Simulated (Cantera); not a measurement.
Predominance diagram of Li at 577 °C against the partial pressures of O₂ and F₂ (log10, bar). Standard-state values (1 bar) from the NASA 1993 polynomials, evaluated with Cantera. Candidates: Li(l), LiF(s), Li₂O(s). Only these pure phases compete in this equilibrium. Not in the tables: the peroxide.

```
log p(F₂) \ log p(O₂)
        columns: -30, -28.7, -27.3, -26, -24.6, -23.3, -21.9, -20.6, -19.2, -17.9, -16.5, -15.2, -13.8, -12.5, -11.1, -9.8, -8.4, -7.1, -5.7, -4.4, -3, -1.7, -0.3, 1
      0  A A A A A A A A A A A A A A A A A A A A A A A A
   -3.9  A A A A A A A A A A A A A A A A A A A A A A A A
   -7.8  A A A A A A A A A A A A A A A A A A A A A A A A
  -11.8  A A A A A A A A A A A A A A A A A A A A A A A A
  -15.7  A A A A A A A A A A A A A A A A A A A A A A A A
  -19.6  A A A A A A A A A A A A A A A A A A A A A A A A
  -23.5  A A A A A A A A A A A A A A A A A A A A A A A A
  -27.5  A A A A A A A A A A A A A A A A A A A A A A A A
  -31.4  A A A A A A A A A A A A A A A A A A A A A A A A
  -35.3  A A A A A A A A A A A A A A A A A A A A A A A B
  -39.2  A A A A A A A A A A A A A A A A A A B B B B B B
  -43.2  A A A A A A A A A A A A B B B B B B B B B B B B
  -47.1  A A A A A A B B B B B B B B B B B B B B B B B B
    -51  B B B B B B B B B B B B B B B B B B B B B B B B
```

A: LiF(s); B: Li₂O(s).
